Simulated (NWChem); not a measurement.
# C2H7NSi; SMILES C/N=C\[SiH3]

Results from NWChem. Pople sets run with spherical d functions. All runs use the structure optimised with B3LYP/6-31G* (spherical d). B3LYP is NWChem's, with the RPA form of VWN correlation. Level: B3LYP/6-31G* with SMD (1 M gas to 1 M solution), gas-phase geometry. Reactions with the solvent are ignored.

For solvent water:

- cavity-dispersion-structure term (kcal/mol) = 1.8
- dipole in solution (D) = 1.29

Problem. Estimate the same quantities for solvent toluene.

Solution. The cavity-dispersion-structure term (kcal/mol) is 0.2 and the dipole in solution (D) comes out as 1.14.
